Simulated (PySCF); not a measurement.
ReO3Cl, SMILES [O]=[Re](=[O])(=[O])[Cl], multiplicity 1.

Coordinates come from a B3LYP-D3(BJ)/def2-SVP optimisation. The spin state was assumed, not searched. The isomer is the one that the SMILES or the coordinates give; other isomers of the formula were not compared. The def2 effective core potentials stand for the cores of Re; spin–orbit coupling is left out.

Two levels are set side by side: PBE/def2-TZVP (PySCF) and CAM-B3LYP/def2-TZVP (PySCF). Same geometry, gas phase. Differences are taken from unrounded values.

| quantity | CAM-B3LYP | PBE | PBE minus CAM-B3LYP |
|---|---|---|---|
| orbital gap (eV) | 9.07 | 4.28 | -4.78 |
| highest occupied level (eV) | -11.58 | -8.47 | 3.11 |
| lowest empty level (eV) | -2.52 | -4.19 | -1.67 |
| dipole moment (D) | 1.74 | 1.63 | -0.10 |
| mean polarisability (bohr³) | 55.3 | 56.9 | 1.6 |

PBE's occupied levels lie high since its potential decays too fast outside the molecule; exact exchange lowers them and widens the gap. Differences between two approximate levels are no errors against the true value.

Rough cost on one machine, each run with all the roots and properties that it gave: CAM-B3LYP against PBE within a factor of 2.
